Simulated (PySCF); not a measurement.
Gas-phase reaction: 4 CH3OH + 2 CH3CHO (ethanal) ⇌ 4 C2H5OH + O2

Computed with PySCF and rigid-rotor harmonic-oscillator thermochemistry at 1 bar. The comparison is the NASA 1993 polynomial table, which mixes measured and estimated data. S°(298 K) at PBE0/def2-TZVP differs from the NASA 1993 table for C2H5OH (-11 J/mol/K); whether the harmonic model or the table's entry is off was not settled. † marks an energy on the PBE0/def2-TZVP geometry and frequencies; other levels use their own. 6-31G* has spherical d functions here. Open shells (unrestricted): O2 (multiplicity 3); the rest are closed-shell singlets. No R ln 2 is added for the mirror-image form of C2H5OH. The harmonic model lacks anharmonicity and excited electronic states, which grow with temperature; levels with a mode under 35 cm⁻¹ are left out. Internal rotation in CH3OH, CH3CHO (ethanal), C2H5OH is treated as a harmonic vibration of one conformer, which makes the entropy rough.

ΔH° and ΔS° at 298 K: table 196 kJ, -160 J/K; HF/6-31G* 156 kJ, -197 J/K; HF/def2-TZVP† 176 kJ, -194 J/K; M06-2X/def2-TZVP† 186 kJ, -194 J/K; PBE/def2-SVP 147 kJ, -196 J/K.

Task: With the heat capacities included, give log10 K at 500, 1000, 1400, 1600, 2500 K for each.

Result: 
```csv
T (K),table,HF/6-31G*,HF/def2-TZVP†,M06-2X/def2-TZVP†,PBE/def2-SVP
500,-28.8,-26.6,-28.5,-29.6,-25.6
1000,-18.1,-18.2,-19.1,-19.7,-17.7
1400,-14.9,-15.7,-16.3,-16.7,-15.3
1600,-13.9,-14.9,-15.4,-15.7,-14.5
2500,-11.2,-12.7,-13.0,-13.2,-12.4
```
Ten kJ in ΔG° is worth 1.04 decades in K at 500 K and 0.21 at 2500 K. Holding ΔH° and ΔS° at their 298 K values would give -12.4 (table), -13.6 (HF/6-31G*), -13.8 (HF/def2-TZVP†) at 2500 K.
